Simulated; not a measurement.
Zero-point energy: PBE against PBE0 for 12 period-3 main-group species (kcal/mol; each level at its own relaxed geometries; where no basis is named, def2-TZVP; DFT functionals carry a dispersion term only where D3 is named).

```
species                                                              quantity    PBE
-------------------------------------------------  --------------------------  -----
F2H4Si3, F[Si]1(F)[SiH2][SiH2]1 (C2v), singlet     harmonic zero-point energy  23.68
[H7Si3]+, singlet                                  harmonic zero-point energy  34.39
C2H2F2Si (SMILES FC1=C[Si@@H]1F), singlet          harmonic zero-point energy  21.13
Cl2H4OSi2 (SMILES [SiH3]O[SiH](Cl)Cl), singlet     harmonic zero-point energy  25.95
C2H5NSi (SMILES C[SiH2]C#N), singlet               harmonic zero-point energy  37.80
ClH5OSi2, [SiH3]O[SiH2]Cl (C1), singlet            harmonic zero-point energy  29.80
ClH5O2Si2 (SMILES O[SiH2]O[SiH2]Cl), singlet       harmonic zero-point energy  33.93
C2H6Cl2Si2, C=[SiH]C[SiH](Cl)Cl (C1), singlet      harmonic zero-point energy  44.34
H2O2Si2, bonds 2 H–Si, 4 O–Si (C2v), singlet       harmonic zero-point energy  16.04
C3H10Al2 (SMILES C[CH2][AlH][CH2][AlH2]), singlet  harmonic zero-point energy  67.00
Cl2H4Si2 (SMILES Cl[SiH2][SiH2]Cl), singlet        harmonic zero-point energy  22.81
C2H6Si (SMILES C=C[SiH3]), singlet                 harmonic zero-point energy  40.62
```

Predict the sign and size of the difference between PBE and PBE0 for these rows.

Over these rows PBE lies above PBE0 in 0 and below it in 12. Mean signed difference -1.13 kcal/mol (median -1.09), mean absolute 1.13 kcal/mol. Range: -1.95 (C3H10Al2 (SMILES C[CH2][AlH][CH2][AlH2]), singlet) to -0.72 (H2O2Si2, bonds 2 H–Si, 4 O–Si (C2v), singlet); the mean absolute value is 3.3 % of the mean PBE0 value.

```
species                                                              quantity    PBE   PBE0  PBE − PBE0
-------------------------------------------------  --------------------------  -----  -----  ----------
F2H4Si3, F[Si]1(F)[SiH2][SiH2]1 (C2v), singlet     harmonic zero-point energy  23.68  24.58       -0.90
[H7Si3]+, singlet                                  harmonic zero-point energy  34.39  35.66       -1.27
C2H2F2Si (SMILES FC1=C[Si@@H]1F), singlet          harmonic zero-point energy  21.13  22.06       -0.94
Cl2H4OSi2 (SMILES [SiH3]O[SiH](Cl)Cl), singlet     harmonic zero-point energy  25.95  26.85       -0.90
C2H5NSi (SMILES C[SiH2]C#N), singlet               harmonic zero-point energy  37.80  38.99       -1.19
ClH5OSi2, [SiH3]O[SiH2]Cl (C1), singlet            harmonic zero-point energy  29.80  30.80       -1.00
ClH5O2Si2 (SMILES O[SiH2]O[SiH2]Cl), singlet       harmonic zero-point energy  33.93  35.14       -1.21
C2H6Cl2Si2, C=[SiH]C[SiH](Cl)Cl (C1), singlet      harmonic zero-point energy  44.34  45.79       -1.45
H2O2Si2, bonds 2 H–Si, 4 O–Si (C2v), singlet       harmonic zero-point energy  16.04  16.76       -0.72
C3H10Al2 (SMILES C[CH2][AlH][CH2][AlH2]), singlet  harmonic zero-point energy  67.00  68.95       -1.95
Cl2H4Si2 (SMILES Cl[SiH2][SiH2]Cl), singlet        harmonic zero-point energy  22.81  23.60       -0.79
C2H6Si (SMILES C=C[SiH3]), singlet                 harmonic zero-point energy  40.62  41.92       -1.31
```

PBE0 is itself an approximate functional, so these are differences between two approximations. How the rows were picked: each rests on the lowest structure that PBE0 found for a species, here main-group singlets alone, and only if it has the bonds drawn (isomer and cluster sets apart). 216 such values of this class stand on points that pass the checks (modes over 15 cm⁻¹, clear bonding, no singlet with degenerate open orbitals and, where defined, T1 under 0.022 for singlets or 0.03 for open shells and <S²> within 0.1 of the pure value); species with a large T1 in CCSD(T) are not taken. For 206 of them PBE reaches like points (same bonds, angles within 12°, torsions within 30°, angle sums at three-coordinate atoms within 8°) that pass too; the other 10 are left out, so the spread may be understated. These 12, one a species, are a random draw from those not tabulated elsewhere. Differences are taken before rounding.
